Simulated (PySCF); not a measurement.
Gas-phase reaction: 2 SnO + 4 F = SnO2 + SnF4

Energies from PySCF (xtb for GFN2), thermal terms from the rigid-rotor harmonic-oscillator model, ideal gas at 1 bar. † marks an energy on the PBE0/def2-TZVP geometry and frequencies; other levels use their own. MP2 and CCSD(T) freeze the core. Open shells (unrestricted): F (multiplicity 2, electronic degeneracy 6); the rest are closed-shell singlets. GFN2 has no spin-polarisation term. Spin-orbit splitting is ignored; it lowers the true energy and changes the entropy of F. Sn: scalar-relativistic def2 core potential, no spin-orbit coupling. SnO2: computed as isolated molecules; such fragments, hydroxides, amides, oligomers or adducts are transient or little studied in the gas. MP2 isn't extrapolated to the basis-set limit; its ΔH°(298 K) is -1331.4 kJ in def2-SVP and -1433.6 kJ in def2-TZVPP. CCSD(T) isn't extrapolated to the basis-set limit; its ΔH°(298 K) is -1216.7 kJ in def2-SVP and -1345.6 kJ in def2-TZVPP. The harmonic model lacks anharmonicity and excited electronic states, which grow with temperature; levels with a mode under 35 cm⁻¹ are left out. Warning, large T1 diagnostic: SnO, SnO2 (CCSD(T)/def2-SVP†).

ΔH° and ΔS° at 298 K: BLYP/def2-TZVP† -1378 kJ, -525 J/K; CCSD(T)/def2-SVP† -1217 kJ, -525 J/K; GFN2-xTB -1070 kJ, -478 J/K; M06-2X/def2-TZVP† -1455 kJ, -525 J/K; MP2/def2-SVP† -1331 kJ, -525 J/K.

With the heat capacities included, give log10 K (1 bar) at 600, 1200, 1600, 1800, 2500 K from BLYP/def2-TZVP†, CCSD(T)/def2-SVP†, GFN2-xTB, M06-2X/def2-TZVP†, MP2/def2-SVP†.


```
T (K)  BLYP/def2-TZVP†  CCSD(T)/def2-SVP†  GFN2-xTB  M06-2X/def2-TZVP†  MP2/def2-SVP†
-----  ---------------  -----------------  --------  -----------------  -------------
600               92.5               78.4      68.3               99.2           88.4
1200              32.6               25.6      21.9               35.9           30.6
1600              17.7               12.4      10.4               20.2           16.1
1800              12.7                8.0       6.5               14.9           11.4
2500               1.6               -1.7      -2.0                3.2            0.7
```
